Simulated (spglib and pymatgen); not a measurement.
Space group Cmc2₁ (No. 36); a = 4.0470 Å, b = 13.5946 Å, c = 10.5478 Å, α = 90.00°, β = 90.00°, γ = 90.00°

| atom | site | symmetry | x | y | z |
|---|---|---|---|---|---|
| Tm | 4a | m.. | 0.0000 | 0.4992 | 0.0026 |
| Cu | 4a | m.. | 0.0000 | 0.0339 | 0.2548 |
| Pb | 4a | m.. | 0.0000 | 0.7428 | 0.2434 |
| Se | 4a | m.. | 0.0000 | 0.1413 | 0.0682 |
| Se | 4a | m.. | 0.0000 | 0.1417 | 0.4432 |
| Se | 4a | m.. | 0.0000 | 0.4236 | 0.2530 |

Problem. What layers does a cut along (010) meet, and what is the surface unit cell?

Solution. Surface mesh 4.047 Å × 10.548 Å, angle 90.0°, area 42.69 Å². The stacking repeats (up to a lateral shift) every 6.797 Å. Layers (atoms within 0.1 Å grouped), per mesh:

```json
[
 {"layer": "1", "height (Å)": "0.00", "atoms": "Se2", "gap to next (Å)": "0.89"},
 {"layer": "2", "height (Å)": "0.89", "atoms": "Se", "gap to next (Å)": "0.58"},
 {"layer": "3", "height (Å)": "1.46", "atoms": "Cu", "gap to next (Å)": "0.46"},
 {"layer": "4", "height (Å)": "1.93", "atoms": "Tm2", "gap to next (Å)": "0.46"},
 {"layer": "5", "height (Å)": "2.39", "atoms": "Cu", "gap to next (Å)": "0.58"},
 {"layer": "6", "height (Å)": "2.96", "atoms": "Se", "gap to next (Å)": "0.89"},
 {"layer": "7", "height (Å)": "3.85", "atoms": "Se2", "gap to next (Å)": "1.38"},
 {"layer": "8", "height (Å)": "5.23", "atoms": "Pb", "gap to next (Å)": "0.19"},
 {"layer": "9", "height (Å)": "5.42", "atoms": "Pb", "gap to next (Å)": "1.38"}
]
```

Structure: Materials Project mp-865269, relaxed with DFT. By spglib and pymatgen, symprec 0.01 Å.
